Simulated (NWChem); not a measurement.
C$_{3}$H$_{6}$Si; SMILES C(#C)C[SiH3]

Computed with NWChem. The geometry was optimised at PBE0/def2-SVP. Level B3LYP/def2-SVP: energy and gradient on several grids; changes count from the extra-fine grid, which is no exact limit either.

```json
[
 {"grid": "xcoarse", "size of the energy change (μHa)": "2000", "largest change of a gradient component (μHa/bohr)": "2000", "time, medium = 1 (rough)": "about 1"},
 {"grid": "coarse", "size of the energy change (μHa)": "70", "largest change of a gradient component (μHa/bohr)": "90", "time, medium = 1 (rough)": "about 1"},
 {"grid": "medium", "size of the energy change (μHa)": "10", "largest change of a gradient component (μHa/bohr)": "50", "time, medium = 1 (rough)": "about 1"},
 {"grid": "fine", "size of the energy change (μHa)": "< 10", "largest change of a gradient component (μHa/bohr)": "< 30", "time, medium = 1 (rough)": "about 1"},
 {"grid": "xfine", "size of the energy change (μHa)": "< 10", "largest change of a gradient component (μHa/bohr)": "< 30", "time, medium = 1 (rough)": "3"}
]
```
